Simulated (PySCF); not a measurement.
Precursor series W F-CH3. All species are isolated molecules in the gas phase. One relaxed conformer stands for each flexible species; it need not be the lowest. In the def2 sets, heavy atoms carry core potentials. Quantity: redistribution energy (mixed species minus the weighted end members). Level 1: PBE-D3(BJ)/def2-TZVP // r2SCAN-D4/def2-SVP (PySCF). Level 2: B3LYP-D3(BJ)/def2-TZVP // r2SCAN-D4/def2-SVP (PySCF). B3LYP has the VWN-RPA correlation part, as in Gaussian.

```tsv
case	level 1 (kcal/mol)	level 2 (kcal/mol)
5 of 6 F replaced by CH3: [W(F)(CH3)5]	-3.7	-4.9
4 of 6 F replaced by CH3: [W(F)2(CH3)4]	-3.6	withheld
3 of 6 F replaced by CH3: [W(F)3(CH3)3]	-3.0	-5.3
2 of 6 F replaced by CH3: [W(F)4(CH3)2]	-2.5	-4.5
1 of 6 F replaced by CH3: [W(F)5(CH3)]	5.8	4.9
```

Fit level 2 = a + b·x to the 4 complete rows by least squares, with x = level 1 in kcal/mol. Give a, b and the rms residual, and predict the withheld value.

Means of the 4 rows: x̄ = -0.85, ȳ = -2.45 kcal/mol. Σ(x − x̄)² = 59.69 and Σ(x − x̄)(y − ȳ) = 65.37, so b = 1.095 and a = ȳ − b·x̄ = -1.52 kcal/mol. The rms residual is 0.44 kcal/mol. At x = -3.6 the line gives -5.5 kcal/mol. The run for 4 of 6 F replaced by CH3: [W(F)2(CH3)4] gave -5.6 kcal/mol, so the line is off by 0.1 kcal/mol, within twice the rms residual.

Codes: PySCF.
